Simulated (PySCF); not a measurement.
Excitations are Tamm–Dancoff values on a coarser integration grid. The basis has no diffuse functions, so Rydberg states are missing or too high.

Cartesian coordinates (Å):
SMILES: O[SiH2]Cl
```xyz
6

O      1.3011    -0.0062     0.1323
Si    -0.3114    -0.2299     0.0098
Cl    -1.3427     1.4840     0.4820
H      1.7176     0.6504    -0.4282
H     -0.7207    -0.5838    -1.3688
H     -0.6572    -1.2735     0.9919
```
Charge 0, multiplicity 1.

What total energy, HOMO–LUMO gap and S1 excitation (TDA) does PBE0-D4/def2-TZVP run with PySCF give?


```
Item                        Value
-------------------  ------------
total energy         -22490.79 eV
HOMO–LUMO gap             9.06 eV
S1 excitation (TDA)       7.62 eV
```
